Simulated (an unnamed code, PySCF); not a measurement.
Bond stretch in NaH, singlet.

RHF/cc-pVTZ (PySCF); UCCSD(T) = CCSD(T) on UHF/cc-pVTZ, frozen core in the unnamed code; UKS-PBE = unrestricted PBE/cc-pVTZ (unnamed code).

Energies are in kJ/mol, each relative to the lowest point of its own curve near equilibrium.

```
R / Å    RHF  UCCSD(T)  UKS-PBE
-----  -----  --------  -------
1.41   110.0     108.4     94.9
1.51    62.6      61.6     52.7
1.64    24.9      24.5      [?]
1.68    17.4      17.2     13.5
1.76     7.1       7.1      5.0
1.84     1.6       1.7      0.8
1.89     0.2       [?]      0.0
1.92     0.0       0.0      0.1
2.00     1.4       1.2      2.0
2.06     [?]       [?]      4.8
2.23    16.7      15.1     17.1
2.36    29.9      27.1     29.3
2.57    54.7      49.4     51.3
2.86    91.5      81.1     82.4
3.09   120.2     104.6    104.3
3.47     [?]     136.6    131.2
3.78   197.3     155.2    146.4
4.17   233.6     169.6    159.5
4.70   275.1     178.4    170.1
5.20     [?]     181.4    175.4
5.64   331.0     182.3    175.8
6.61   370.4     182.9    176.0
7.59   396.8     182.9    176.0
```

Question: What belongs in the gaps?

Answer: 
- 1.64, UKS-PBE: 19.9
- 1.89, UCCSD(T): 0.3
- 2.06, RHF: 4.0
- 2.06, UCCSD(T): 3.5
- 3.47, RHF: 164.7
- 5.20, RHF: 307.4

The restricted form behind RHF keeps the bonding electrons paired and can't separate into open-shell fragments. The unrestricted determinant behind UCCSD(T) is spin-contaminated at 2.36 to 7.59 Å (<S²> up to 1.0, against 0.00 for a pure singlet). With two correlated electrons CCSD is exact in the basis where it finds the lowest root (UCCSD(T)). The unrestricted determinant behind UKS-PBE is spin-contaminated at 3.09 to 7.59 Å (<S²> up to 1.0, against 0.00 for a pure singlet).
